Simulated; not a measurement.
Input:
A basis named .json is the Basis Set Exchange file of that set.

Input for the program:
```yaml
crystal:
  periodic: [false, false, false]
  atoms:
    - {symbol: Mo, position_ang: [-0.03082647, -0.00983208, -0.34889935]}
    - {symbol: O, position_ang: [0.04880822, 0.04963126, 1.57880544]}
    - {symbol: H, position_ang: [0.90424578, 0.01589724, 2.02332898]}
basis:
  gaussian:
    orbitals: def2-TZVPPD.json
    fitting: {mean_field: def2-universal-jkfit, correlation: def2-TZVPPD-RIFIT.json}
total_charge: 1
magnetization: {spin_polarized: true, initial_magnetization: 4}
correlation: {method: mp2, electrons: outside_noble_gas}
```

Task: Which total energy does the run end on?

Result: -143.13287 Eh (RI-MP2/def2-TZVPPD). The basis has 113 functions.

This state (charge 1, quintet) is run at the relaxed geometry of the species with charge 0 and multiplicity 6.
